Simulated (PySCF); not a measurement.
Gas-phase reaction: 3 CH₃OCH₃ + C₃H₆ (propylene) ⇌ 3 HCHO (formaldehyde) + 3 C₂H₆

Computed with PySCF and rigid-rotor harmonic-oscillator thermochemistry at 1 bar. 'Table' is the NASA 1993 thermochemical table (part measured, part estimated). † marks an energy on the PBE0/def2-TZVP geometry and frequencies; other levels use their own. MP2 freezes the core. 6-31G* has spherical d functions here. All species are closed-shell singlets. B3LYP is the form with VWN-RPA correlation. MP2 isn't extrapolated to the basis-set limit; its ΔH°(298 K) is -93.7 kJ in def2-SVP and -55.5 kJ in def2-TZVPP. The harmonic model lacks anharmonicity and excited electronic states, which grow with temperature; levels with a mode under 35 cm⁻¹ are left out. Internal rotation in CH₃OCH₃, C₃H₆ (propylene), C₂H₆ is treated as a harmonic vibration of one conformer, which makes the entropy rough.

log10 K (1 bar standard state):

```tsv
T (K)	table	B3LYP/6-31G*	BLYP/def2-TZVP†	M06-2X/def2-TZVP†	MP2/def2-TZVPP†
500	19.0	20.3	25.4	15.9	20.5
1200	16.1	16.7	18.8	14.9	16.8
1400	15.7	16.3	18.1	14.7	16.3
1600	15.4	15.9	17.5	14.5	15.9
2500	14.6	14.8	15.8	13.9	14.8
```
Ten kJ in ΔG° is worth 1.04 decades in K at 500 K and 0.21 at 2500 K.
